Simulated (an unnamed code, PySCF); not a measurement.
Process, species as SMILES: CCC(=O)O -> [CH2]C + O=[C]O (the C-C bond at the site shown breaks; other sites are not compared here)
Geometries: B3LYP-D3(BJ)/def2-TZVP minima from the unnamed code, one conformer each, not searched for the lowest.

Quantity: bond dissociation energy (0 K, with B3LYP-D3(BJ) harmonic zero-point energies from PySCF), in eV. Correlated levels leave the core frozen unless marked. Open shells are spin-unrestricted. Spin-orbit coupling is left out. No relativistic terms. CBS(X,Y): correlation extrapolated as X^-3; Hartree-Fock from the larger set. The bracket is a focal-point correction in the basis named.

```json
[
 {"level": "BLYP-D3(BJ)/def2-TZVPD", "program": "unnamed code + dftd3", "bond dissociation energy (eV)": "?"},
 {"level": "BLYP/def2-TZVPD", "program": "PySCF", "bond dissociation energy (eV)": "?"},
 {"level": "r2SCANh-D4/def2-TZVPD", "program": "unnamed code + dftd4", "bond dissociation energy (eV)": "?"},
 {"level": "HSE06-D3(BJ)/def2-TZVPD", "program": "unnamed code + dftd3", "bond dissociation energy (eV)": "3.89"},
 {"level": "wB97M-V/def2-TZVPD", "program": "unnamed code", "bond dissociation energy (eV)": "4.05"},
 {"level": "B2GP-PLYP-D3(BJ)/def2-TZVPD", "program": "unnamed code + dftd3", "bond dissociation energy (eV)": "3.93"},
 {"level": "B2GP-PLYP/def2-TZVPD", "program": "unnamed code", "bond dissociation energy (eV)": "3.89"},
 {"level": "CCSD/aug-cc-pVTZ", "program": "unnamed code", "bond dissociation energy (eV)": "3.93"},
 {"level": "RI-MP2/CBS(aug-cc-pVTZ,aug-cc-pVQZ)+[CCSD(T)-MP2]/aug-cc-pVTZ", "program": "unnamed code", "bond dissociation energy (eV)": "?"}
]
```

Task: Some entries are withheld; supply them.

Result: 
- BLYP-D3(BJ)/def2-TZVPD, bond dissociation energy (eV): 3.63
- BLYP/def2-TZVPD, bond dissociation energy (eV): 3.47
- r2SCANh-D4/def2-TZVPD, bond dissociation energy (eV): 3.71
- RI-MP2/CBS(aug-cc-pVTZ,aug-cc-pVQZ)+[CCSD(T)-MP2]/aug-cc-pVTZ, bond dissociation energy (eV): 4.06
